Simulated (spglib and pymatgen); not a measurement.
# Na₃CuO₂: one structure

```yaml
crystal:
  lattice:
    - [-2.67064, 5.28569, 3.00733]
    - [2.67064, -5.28569, 3.00733]
    - [2.67064, 5.28569, -3.00733]
  atoms:
    - { symbol: Na, position: [0.51286, 0.75000, 0.76286] }
    - { symbol: Na, position: [0.48714, 0.25000, 0.23714] }
    - { symbol: Na, position: [0.98714, 0.75000, 0.23714] }
    - { symbol: Na, position: [0.01286, 0.25000, 0.76286] }
    - { symbol: Na, position: [0.25000, 0.75000, 0.50000] }
    - { symbol: Na, position: [0.75000, 0.25000, 0.50000] }
    - { symbol: Cu, position: [0.00000, 0.00000, 0.00000] }
    - { symbol: Cu, position: [0.50000, 0.50000, 0.00000] }
    - { symbol: O, position: [0.62427, 0.24946, 0.87373] }
    - { symbol: O, position: [0.37573, 0.75054, 0.12627] }
    - { symbol: O, position: [0.87573, 0.74946, 0.62519] }
    - { symbol: O, position: [0.12427, 0.25054, 0.37481] }
```

### Question
Give the reciprocal lattice vectors (with 2π) and the volume of the Brillouin zone.

### Answer
rows in 1/Å:
```
0.0000  0.5944  1.0446
1.1763  0.0000  1.0446
1.1763  0.5944  0.0000
```

Zone volume 1.461 Å⁻³.

### Question
How many irreducible k-points remain of a Γ-centred 6×6×6 mesh, with time reversal?

### Answer
46 of 216.

Structure: Materials Project mp-754352, relaxed with DFT. By spglib and pymatgen, symprec 0.01 Å.
